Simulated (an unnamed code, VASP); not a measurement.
# Te in two plane-wave programs

One calculation is typed for both programs; each brings its own data sets and cutoff. How far apart do they land?

Calculated with the unnamed code; plane waves, with VASP 6.6.1 beside it; band structure at LDA, band structure at PBEsol and band structure at PBE, spin-orbit coupling.

**1. Starting point**

It takes space group P3_121 (No. 152, trigonal). Conventional cell: a = 4.457 Å, b = 4.457 Å, c = 5.929 Å, α = 90.00°, β = 90.00°, γ = 120.00°. Nearest to Te lie 2 Te at 2.84 Å.

Coordinates:

```
Te
1.0
     4.45720    0.00000    0.00000
    -2.22860    3.86005    0.00000
     0.00000    0.00000    5.92900
Te
3
Direct
  0.26330 0.00000 0.33333
  0.00000 0.26330 0.66667
  0.73670 0.73670 0.00000
```

**2. VASP: band structure, LDA**

The same path points are solved in both programs, so levels can be compared one by one.

Lines of VASP's logs that name or quote its potential files are left out.

INCAR reads:

```
SYSTEM = Te
PREC = Accurate
ENCUT = 400
EDIFF = 1E-06
NELM = 100
ISMEAR = 0
SIGMA = 0.02
LREAL = .FALSE.
ALGO = Normal
GGA = CA
NBANDS = 22
LORBIT = 11
LWAVE = .FALSE.
LCHARG = .FALSE.
KPAR = 4
```

POSCAR reads:

```
Te
1.0
    4.4572000000      0.0000000000      0.0000000000
   -2.2286000000      3.8600484297      0.0000000000
    0.0000000000      0.0000000000      5.9290000000
Te
3
Direct
    0.2633000000      0.0000000000      0.3333333333
    0.0000000000      0.2633000000      0.6666666667
    0.7367000000      0.7367000000      0.0000000000
```

KPOINTS reads:

```
Automatic mesh
0
Gamma
4 4 3
0 0 0
```

KPOINTS_OPT reads:

```
Line mode
16
Line-mode
Reciprocal
  0.00000000   0.00000000   0.00000000 GAMMA
  0.50000000   0.00000000   0.00000000 M

  0.50000000   0.00000000   0.00000000 M
  0.33333333   0.33333333   0.00000000 K

  0.33333333   0.33333333   0.00000000 K
  0.00000000   0.00000000   0.00000000 GAMMA

  0.00000000   0.00000000   0.00000000 GAMMA
  0.00000000   0.00000000   0.50000000 A

  0.00000000   0.00000000   0.50000000 A
  0.50000000   0.00000000   0.50000000 L

  0.50000000   0.00000000   0.50000000 L
  0.33333333   0.33333333   0.50000000 H

  0.33333333   0.33333333   0.50000000 H
  0.00000000   0.00000000   0.50000000 A

  0.50000000   0.00000000   0.50000000 L
  0.50000000   0.00000000   0.00000000 M

  0.33333333   0.33333333   0.00000000 K
  0.33333333   0.33333333   0.50000000 H
```

The projector-augmented-wave data sets are Te (PBE family, release 64).

The run is started by

```
mpirun -np 4 vasp_std
```

Numbers of over 12 decimals in the logs are rounded to 6 here.

The program printed:

```text
[banner, memory and clock lines left out]
running    4 mpi-ranks, on    1 nodes
 distrk:  each k-point on    1 cores,    4 groups
 distr:  one band on    1 cores,    1 groups

 POSCAR found type information on POSCAR Te
 POSCAR found :  1 types and       3 ions
|                                                                             |
|               ----> ADVICE to this user running VASP <----                  |
|                                                                             |
|     You enforced a specific xc type in the INCAR file but a different       |
|     [... a line on the potential file left out ...]
|     I HOPE YOU KNOW WHAT YOU ARE DOING!                                     |
|                                                                             |

 LDA part: xc-table for (Slater(with rela. corr.)+CA(PZ))
 , standard interpolation
 POSCAR, INCAR and KPOINTS ok, starting setup
 FFT: planning ... GRIDC
 FFT: planning ... GRID_SOFT
 FFT: planning ... GRID
 WAVECAR not read
 entering main loop
       N       E                     dE             d eps       ncg     rms          rms(c)
DAV:   1     0.574882557310E+02    0.57488E+02   -0.52916E+03   396   0.532E+02
DAV:   2    -0.742880972347E+01   -0.64917E+02   -0.61242E+02   530   0.102E+02
DAV:   3    -0.113158315045E+02   -0.38870E+01   -0.38536E+01   486   0.257E+01
DAV:   4    -0.113870355197E+02   -0.71204E-01   -0.71197E-01   470   0.404E+00
DAV:   5    -0.113884750811E+02   -0.14396E-02   -0.14395E-02   506   0.521E-01    0.122E+01
DAV:   6    -0.113463958453E+02    0.42079E-01   -0.17186E-02   450   0.604E-01    0.771E+00
DAV:   7    -0.113315251029E+02    0.14871E-01   -0.41310E-02   480   0.860E-01    0.311E-01
DAV:   8    -0.113304502497E+02    0.10749E-02   -0.72820E-03   432   0.376E-01    0.140E-01
DAV:   9    -0.113304668058E+02   -0.16556E-04   -0.21476E-04   486   0.689E-02    0.102E-01
DAV:  10    -0.113304690164E+02   -0.22106E-05   -0.12696E-05   478   0.192E-02    0.360E-02
DAV:  11    -0.113304649923E+02    0.40242E-05   -0.63404E-06   468   0.121E-02    0.641E-03
DAV:  12    -0.113304648565E+02    0.13576E-06   -0.84527E-07   270   0.428E-03
   1 F= -.11330465E+02 E0= -.11330465E+02  d E =-.135738E-20
 Start KPOINTS_OPT (optional k-point list driver)
k-point batch [1-9\144]
       N       E                     dE             ncg
DAV:   1     0.712876278662E+03    0.73183E+02      396
DAV:   2     0.987446746519E+02   -0.61413E+03      546
DAV:   3     0.533676623730E+02   -0.45377E+02      444
DAV:   4     0.526203764331E+02   -0.74729E+00      478
DAV:   5     0.526019871698E+02   -0.18389E-01      456
DAV:   6     0.526010904151E+02   -0.89675E-03      520
DAV:   7     0.526010821175E+02   -0.82976E-05      452
DAV:   8     0.526010817307E+02   -0.38685E-06      370
[...]
k-point batch [136-144\144]
       N       E                     dE             ncg
DAV:   1     0.576214693231E+03   -0.37722E+04      396
DAV:   2     0.207218756137E+02   -0.55549E+03      508
DAV:   3    -0.118152314411E+02   -0.32537E+02      498
DAV:   4    -0.124173088710E+02   -0.60208E+00      510
DAV:   5    -0.124253140304E+02   -0.80052E-02      498
DAV:   6    -0.124256565901E+02   -0.34256E-03      548
DAV:   7    -0.124256677571E+02   -0.11167E-04      450
DAV:   8    -0.124256683264E+02   -0.56935E-06      372
```

Hardware: 4 MPI ranks of AMD EPYC 7R43 (Zen 3), shared host.

OUTCAR, selected parts (step 2):

```text
ion  position               nearest neighbor table
   1  0.263  0.000  0.333-   3 2.84   2 2.84   3 3.49   3 3.49   2 3.49   2 3.49
   2  0.000  0.263  0.667-   3 2.84   1 2.84   3 3.49   3 3.49   1 3.49   1 3.49
   3  0.737  0.737  0.000-   2 2.84   1 2.84   1 3.49   2 3.49   2 3.49   1 3.49

  LATTYP: Found a hexagonal cell.
 ALAT       =     4.4572000000
 C/A-ratio  =     1.3302073050

 Subroutine GETGRP returns: Found  6 space group operations
 (whereof  2 operations were pure point group operations)

The static configuration has the point symmetry C_2 .
 The point group associated with its full space group is D_3 .

 Found      9 irreducible k-points:

   k-points           NKPTS =      9   k-points in BZ     NKDIM =      9   number of bands    NBANDS=     22

   dimension x,y,z NGX =    30 NGY =   30 NGZ =   40
   dimension x,y,z NGXF=    60 NGYF=   60 NGZF=   80

   ENCUT  =  400.0 eV  29.40 Ry    5.42 a.u.   7.27  7.27  9.67*2*pi/ulx,y,z

   NELECT =      18.0000    total number of electrons

 k-points in reciprocal lattice and weights: Automatic mesh
   0.00000000  0.00000000  0.00000000       0.021
   0.25000000  0.00000000  0.00000000       0.125
   0.50000000  0.00000000  0.00000000       0.062
   0.25000000  0.25000000  0.00000000       0.125
   0.00000000  0.00000000  0.33333333       0.042
   0.25000000  0.00000000  0.33333333       0.125
   0.00000000  0.25000000  0.33333333       0.125
   0.50000000  0.00000000  0.33333333       0.125
   0.25000000  0.25000000  0.33333333       0.250

 average (electrostatic) potential at core
       1 -88.8456       2 -88.8456       3 -88.8456

 E-fermi :   5.5022

 k-point     1 :       0.0000    0.0000    0.0000
  band No.  band energies     occupation
    ...
      5       2.8453      2.00000
      6       2.8453      2.00000
      7       3.9975      2.00000
      8       3.9975      2.00000
      9       4.9195      2.00000
     10       6.6489      0.00000
     11       6.6489      0.00000
     12       7.2811      0.00000
     13      10.5320      0.00000
     14      10.5320      0.00000
    ...

 k-point     2 :       0.2500    0.0000    0.0000
  band No.  band energies     occupation
    ...
      5       1.7487      2.00000
      6       2.2847      2.00000
      7       4.0682      2.00000
      8       4.6173      2.00000
      9       4.8448      2.00000
     10       6.5317      0.00000
     11       6.7429      0.00000
     12       7.6171      0.00000
     13       9.4338      0.00000
     14      10.8545      0.00000
    ...

 k-point     3 :       0.5000    0.0000    0.0000
  band No.  band energies     occupation
    ...
      5       1.2067      2.00000
      6       2.1128      2.00000
      7       2.1563      2.00000
      8       4.5292      2.00000
      9       4.8089      2.00000
     10       6.5375      0.00000
     11       6.6423      0.00000
     12       8.6015      0.00000
     13       9.3855      0.00000
     14      12.8457      0.00000
    ...

  Total       -0.6039176     -0.6039176     -0.6584277      0.0000000      0.0000000      0.0000000
  in kB       -9.4853188     -9.4853188    -10.3414723      0.0000000      0.0000000      0.0000000
  external PRESSURE =      -9.7707033 kB  Pullay stress =       0.0000000 kB

  energy-cutoff  :      400.00
  volume of cell :      102.01
      direct lattice vectors                 reciprocal lattice vectors
     4.457200000  0.000000000  0.000000000     0.224356098  0.129532054  0.000000000
    -2.228600000  3.860048430  0.000000000     0.000000000  0.259064107  0.000000000
     0.000000000  0.000000000  5.929000000     0.000000000  0.000000000  0.168662506

 POSITION                                       TOTAL-FORCE (eV/Angst)
 -----------------------------------------------------------------------------------
      1.17358      0.00000      1.97633         0.254912     -0.000000     -0.000000
     -0.58679      1.01635      3.95267        -0.127456      0.220760      0.000000
      1.64181      2.84370      0.00000        -0.127456     -0.220760      0.000000
 -----------------------------------------------------------------------------------
    total drift:                               -0.000000     -0.000000     -0.000000

  FREE ENERGIE OF THE ION-ELECTRON SYSTEM (eV)
  ---------------------------------------------------
  free  energy   TOTEN  =       -11.3304648565 eV

  energy  without entropy=      -11.3304648565  energy(sigma->0) =      -11.33046486

 total charge
# of ion       s       p       d       tot
------------------------------------------
    1        1.440   1.822   0.043   3.306
    2        1.440   1.822   0.043   3.306
    3        1.440   1.822   0.043   3.306
--------------------------------------------------
tot          4.321   5.465   0.130   9.917

[... 3 further parts left out ...]
```

The run ends at a pressure of -0.98 GPa, with forces up to 0.25 eV/Å.

**3. The unnamed code: band structure, LDA**

The unnamed code runs on its default PAW (the set named soft_2) files.

The same cell, functional (in two slightly different forms), mesh and smearing now go to the unnamed code, which takes its cutoff from its data sets.

input.yaml reads:

```yaml
crystal:
  lattice:
    - [4.4572, 0.0, 0.0]
    - [-2.2286, 3.8600484297, 0.0]
    - [0.0, 0.0, 5.929]
  atoms:
    - { symbol: Te, position: [0.2633, 0.0, 0.3333333333] }
    - { symbol: Te, position: [0.0, 0.2633, 0.6666666667] }
    - { symbol: Te, position: [0.7367, 0.7367, 0.0] }
hamiltonian:
  xc: lda
  pseudopotentials: { kind: paw }
kpoints:
  mp_grid: { grid: [4, 4, 3] }
  band_path:
    path:
      - [0.0, 0.0, 0.0]
      - [0.13333, 0.0, 0.0]
      - [0.3, 0.0, 0.0]
      - [0.46667, 0.0, 0.0]
      - [0.46667, 0.06667, 0.0]
      - [0.41111, 0.17778, 0.0]
      - [0.35556, 0.28889, 0.0]
      - [0.28889, 0.28889, 0.0]
      - [0.17778, 0.17778, 0.0]
      - [0.06667, 0.06667, 0.0]
      - [0.0, 0.0, 0.03333]
      - [0.0, 0.0, 0.2]
      - [0.0, 0.0, 0.36667]
      - [0.0, 0.0, 0.5]
      - [0.16667, 0.0, 0.5]
      - [0.3, 0.0, 0.5]
      - [0.46667, 0.0, 0.5]
      - [0.46667, 0.06667, 0.5]
      - [0.41111, 0.17778, 0.5]
      - [0.35556, 0.28889, 0.5]
      - [0.33333, 0.33333, 0.5]
      - [0.28889, 0.28889, 0.5]
      - [0.17778, 0.17778, 0.5]
      - [0.06667, 0.06667, 0.5]
      - [0.5, 0.0, 0.46667]
      - [0.5, 0.0, 0.3]
      - [0.5, 0.0, 0.13333]
      - [0.33333, 0.33333, 0.0]
      - [0.33333, 0.33333, 0.16667]
      - [0.33333, 0.33333, 0.33333]
      - [0.33333, 0.33333, 0.46667]
      - [0.33333, 0.33333, 0.5]
    npoints: 1
scf:
  occupations: { method: gaussian, width: 0.02 }
  n_extra_bands: 7
output:
  forces: true
  stress: true
  eigenvalues: true
  write_density: true
  write_potential: true
  elf: true
  volumetric_format: npy
```

The run is started by

```
dft run input.yaml --threads 2 --pin off --max-ram 4608MiB --backend cpu --events-out ev --progress --plain --runs-dir out
```

The program printed:

```text
scf.n_extra_bands = 7 over 24 filled bands (N_el = 48.0): the run solves 31 bands
Engine: dft, aarch64-unknown-linux-gnu
Pseudopotentials: kind: paw
Pseudopotential: Te, paw, valence charge 16, recommended cutoff 420 eV (normal), Te.paw
Functional definition: SPW92
  exchange = slater_x
  correlation = pw_c
Crystal: 3 atoms, lattice volume = 102.008 Å³
Basis set: ecut = 420 eV, 2017 PW (Γ)
Bands: 31, of which v1, the nominal top of the filled ones, is band 24 counted from 1 (23 counted from 0)
Symmetry: 6 space group operations
Space group: P3121 (ITA 152), of the structure as read, at distance tolerance 4.7e-5 Å
k-points: 9 of 48 (time reversal used)
Non-local potential: Te, projectors of the file, l = 0: 2, l = 1: 2, l = 2: 2, l = 3: 2
PAW form: soft (Blöchl's): semilocal exchange-correlation on the pseudo side does not see the compensation charge
PAW frozen core: Te, regenerated for the run's functional, and the local potential with it (the file was generated under x = pbe(κ = 0.804, μ = 0.219515), c = pbe(β = 0.066725))
PAW one-centre angular grid: Te, 590 points (default); XC on 64 Gauss nodes
Initial density: superposition of atomic densities (neutral atoms: chi_scale 0, normalization atom), corrected by the library's trained network
Initial wavefunctions: pseudopotential atomic-orbital guess
Functional: x = slater, c = lda
SCF iter   1: F=—  HF=-20481.492070 eV  |F-HF|=—  |Δ(HF+E_count)|=         —  Δρ=4.18e-3  dr2=6.51e-3  ethr=1.77e-3  ⟨swp⟩=8.3  Hψ=1383  notcnv=0
preconditioner: auto → Resta (q_TF=auto, 2.406 Å⁻¹)  ε∞=3.5  [insulator: Δε(μ)=0.852 eV  Ē_g=9.879 eV  σ=0.020 eV  W_gap=1.00  n_scr=22 (ndim 8)  ℏωp=15.6 eV  f_vac=0.028  D(μ)=0.00/eV (n_scr^D=0)  ε∞_Penn≈3.5]
SCF iter   2: F=—  HF=-20481.487589 eV  |F-HF|=—  |Δ(HF+E_count)|=   4.48e-3  Δρ=2.29e-3  dr2=2.11e-3  ethr=1.36e-5  ⟨swp⟩=2.1  Hψ=471  notcnv=0  defer=16
SCF iter   3: F=—  HF=-20481.486952 eV  |F-HF|=—  |Δ(HF+E_count)|=   6.38e-4  Δρ=3.47e-4  dr2=1.40e-4  ethr=4.39e-6  ⟨swp⟩=2.0  Hψ=467  notcnv=0  defer=16
SCF iter   4: F=—  HF=-20481.486879 eV  |F-HF|=—  |Δ(HF+E_count)|=   7.27e-5  Δρ=1.08e-4  dr2=1.19e-5  ethr=2.91e-7  ⟨swp⟩=2.0  Hψ=474  notcnv=0  defer=16
SCF iter   5: F=—  HF=-20481.486885 eV  |F-HF|=—  |Δ(HF+E_count)|=   6.19e-6  Δρ=2.32e-5  dr2=7.20e-7  ethr=2.47e-8  ⟨swp⟩=2.6  Hψ=420  notcnv=0  defer=16
SCF iter   6: F=-20481.486885 eV  HF=-20481.486885 eV  |F-HF|=7.58e-9  |Δ(HF+E_count)|=   2.08e-7  Δρ=7.67e-6  dr2=6.29e-8  ethr=2.08e-10  ⟨swp⟩=14.4  Hψ=2199  notcnv=0
SCF 1 converged in 6 iterations: F = -20481.486885 eV  dr2 = 6.29e-8
  greatest PAW one-centre occupation: 0.999 electrons in one spin orbital (limit 2), on the Te atom at site 1 (counted from 0), in its partial waves of l = 2
NSCF: frozen V_eff on 32 k-points
SCF converged after 6 iterations
Free energy (F): -20481.486885 eV
Harris-Foulkes:  -20481.486885 eV  (|F-HF|=7.58e-9)
Internal energy: -20481.486885 eV  (E = F + TS)
E sigma→0 (E₀):  -20481.486885 eV
Fermi energy:    8.559143 eV
--- Per-component energies (eV) ---
  E_band       = -811.312813
  E_kinetic    = 544.162552
  E_local      = -3870.951685  (includes V_loc(G=0)·N_el)
  E_nonlocal   = -914.712042
  E_hartree    = 2445.123367
  E_xc         = -371.137115
  E_vxc        = -313.913889  (∫ρ·V_xc dr)
  E_paw        = -13529.107547  (= ΣΔE_a)
  E_vpaw       = -1146.140760  (= ΣTr[D̂ρ^β])
  E_aug_tail   = -0.000567  (compensation charges beyond the density's cutoff)
  E_ewald      = -4786.899832
  E_core_change = 2.035984  (= ΣΔE_core)
  E_smearing   = -0.000000  (= −TS)
  E_closure    = -0.000000  (closes the sum)
  Σ components = -20481.486885   (vs F -20481.486885, Δ=0.00e0)
--- Forces (eV/Å), atoms counted from 1 ---
  atom   1  Te     0.18976878    -0.00000000     0.00000000
  atom   2  Te    -0.09488439     0.16434458    -0.00000000
  atom   3  Te    -0.09488439    -0.16434458    -0.00000000
  max |Σ_I F_I| component: 1.39e-17 eV/Å
--- Stress (GPa, compression-positive) ---
       -1.211336       0.000000      -0.000000
        0.000000      -1.211336       0.000000
       -0.000000       0.000000      -1.502866
  P = ⅓ Tr σ = -1.3085 GPa (-13.085 kbar)
--- Band table (eV; the first three rows and the last of 9) ---
  k-point 0: bands = [... 20 lower, 5.6032, 6.7754, 6.7754, 7.6885, 9.4192, 9.4192, 10.0439, 13.3600, ... 3 higher]
  k-point 1: bands = [... 20 lower, 5.8988, 7.0312, 7.0803, 7.5697, 8.9839, 9.0433, 9.2761, 12.6375, ... 3 higher]
  k-point 2: bands = [... 20 lower, 5.0642, 6.8444, 7.3846, 7.6170, 9.2988, 9.5079, 10.3691, 12.2446, ... 3 higher]
  k-point 8: bands = [... 20 lower, 4.3814, 6.0393, 7.4475, 8.1335, 9.1484, 10.0445, 11.0544, 13.2043, ... 3 higher]
```

Run time: 7.2 s. Hardware: 2 threads of Arm Neoverse N1, shared host; peak memory 0.31 GiB.

**4. Comparison**

Known differences besides the potentials themselves: the two LDA forms differ slightly; the data sets hold 48 valence electrons in the unnamed code (default PAW (the set named soft_2) files) and 18 in VASP; the cutoff is 420 eV in the unnamed code and 400 eV in VASP; the unnamed code makes its cores anew for this functional, VASP keeps those of its PBE data sets; VASP's log shows a relativistic correction to its local exchange, the unnamed code's none. Total energies have different zeros and are not compared.

Compared:

```tsv
quantity	unnamed code	VASP	difference
pressure (GPa)	-1.31	-0.98	-0.33
gap over the path points (eV)	0.084	0.060	+0.024
```

Forces (eV/Å; atoms numbered as in POSCAR):

```tsv
atom	unnamed code x, y, z	VASP x, y, z
Te1	0.190, 0.000, 0.000	0.255, 0.000, 0.000
Te2	-0.095, 0.164, 0.000	-0.127, 0.221, 0.000
Te3	-0.095, -0.164, 0.000	-0.127, -0.221, 0.000
```

Levels at points of the path, from each program's valence-band top (eV; 4 filled, then empty):

```tsv
k (reciprocal lattice)	unnamed code	VASP
0.000 0.000 0.000	-2.84 -1.67 -1.67 -0.75 0.98 0.98 1.60	-2.84 -1.69 -1.69 -0.77 0.96 0.96 1.59
0.133 0.000 0.000	-3.02 -1.37 -1.03 -0.67 0.73 0.91 1.50	-3.04 -1.39 -1.04 -0.69 0.71 0.90 1.49
0.300 0.000 0.000	-3.51 -2.07 -1.05 -0.83 0.86 1.06 2.42	-3.54 -2.10 -1.06 -0.85 0.85 1.04 2.42
0.467 0.000 0.000	-3.62 -3.38 -1.13 -0.86 0.86 0.97 2.98	-3.64 -3.41 -1.15 -0.88 0.85 0.96 2.93
0.467 0.067 0.000	-3.53 -3.48 -1.31 -1.11 1.04 1.24 3.11	-3.55 -3.51 -1.34 -1.13 1.03 1.23 3.06
0.411 0.178 0.000	-3.39 -3.35 -2.04 -1.95 1.82 2.20 3.46	-3.41 -3.38 -2.06 -1.98 1.81 2.20 3.47
0.356 0.289 0.000	-3.15 -3.15 -2.77 -2.57 2.64 2.86 3.18	-3.17 -3.17 -2.78 -2.60 2.63 2.85 3.19
0.289 0.289 0.000	-3.29 -2.92 -2.66 -2.47 2.49 2.82 3.04	-3.31 -2.96 -2.67 -2.49 2.48 2.81 3.05
0.178 0.178 0.000	-3.09 -1.94 -1.53 -1.51 1.60 1.67 2.02	-3.10 -1.96 -1.54 -1.53 1.59 1.67 2.02
0.067 0.067 0.000	-2.86 -1.53 -1.02 -0.64 0.69 0.94 1.52	-2.88 -1.55 -1.04 -0.66 0.68 0.92 1.52
```

The forces differ by 38 meV/Å r.m.s., which is 25.6 % of the r.m.s. force of 0.15 eV/Å (both taken over all components). Among the levels compared at these points, filled levels agree within 37 meV and empty ones within 53 meV.

**5. Other set-ups**

Further runs change the set-up of one program: the unnamed code's method, potentials or start, or VASP's data sets, cutoff or form of LDA. The table gives the unnamed code less VASP for each quantity, since a change that brings one quantity closer may part another.

```tsv
run	r.m.s. force difference (meV/Å)	pressure (GPa)	gap over the path points (eV)
as above	38	-0.33	0.024
cores kept as stored	37	-0.32	0.024
The unnamed code's all-electron LAPW method	38	-0.31	0.028
The unnamed code's larger PAW set (cutoff 430 eV)	38	-0.32	0.026
norm-conserving potentials (cutoff 1120 eV)	36	-0.38	0.014
```

Wall times of the further runs, in the table's order: the unnamed code 6.8 s, the unnamed code 30 s, the unnamed code 8.1 s and the unnamed code 23 s, on 2 threads of Arm Neoverse N1, shared host.

**6. The unnamed code: band structure, PBEsol**

Levels along a path test the potential and the projectors away from the mesh points.

Edit input.yaml of step 3 so:

```diff
@@ -10,3 +10,3 @@
 hamiltonian:
-  xc: lda
+  xc: pbesol
   pseudopotentials: { kind: paw }
@@ -56,5 +56 @@
   eigenvalues: true
-  write_density: true
-  write_potential: true
-  elf: true
-  volumetric_format: npy
```

The program printed:

```text
[...]
Crystal: 3 atoms, lattice volume = 102.008 Å³
Basis set: ecut = 420 eV, 2017 PW (Γ), exchange–correlation on 60×60×80 points (8 copies of the dense FFT grid, shifted against one another)
Bands: 31, of which v1, the nominal top of the filled ones, is band 24 counted from 1 (23 counted from 0)
Symmetry: 6 space group operations
[...]
k-points: 9 of 48 (time reversal used)
[...]
k-point 0: bands = [... 20 lower, 5.7811, 6.9347, 6.9347, 7.8521, 9.6134, 9.6134, 10.2335, 13.4862, ... 3 higher]
  k-point 1: bands = [... 20 lower, 6.0644, 7.1878, 7.2470, 7.7317, 9.1738, 9.2223, 9.4679, 12.7498, ... 3 higher]
  k-point 2: bands = [... 20 lower, 5.2211, 7.0089, 7.5522, 7.7815, 9.4891, 9.7013, 10.5662, 12.3734, ... 3 higher]
  k-point 8: bands = [... 20 lower, 4.5357, 6.1994, 7.6179, 8.3062, 9.3402, 10.2343, 11.2514, 13.3382, ... 3 higher]
[key lines of the parts left out:]
SCF converged after 6 iterations
Free energy (F): -20704.458352 eV
Fermi energy:    8.740411 eV
P = ⅓ Tr σ = -0.2913 GPa (-2.913 kbar)
```

Run time: 7 s. Hardware: 2 threads; peak memory 0.31 GiB; 13 s of CPU time.

[end of part 1 of 2]

[Lines on the potential files, build, host, timing and source positions are cut from VASP's logs without a mark.]

[Logs are printed without paths, hosts, clocks, repeated set-up lines and the standing remarks that a program may print on its own settings, such as how far it seeks lower states.]

[Hosts, paths, dates, database ids (printed as entryN), source tags and the programs' standing remarks are cut or masked in the printed files.]
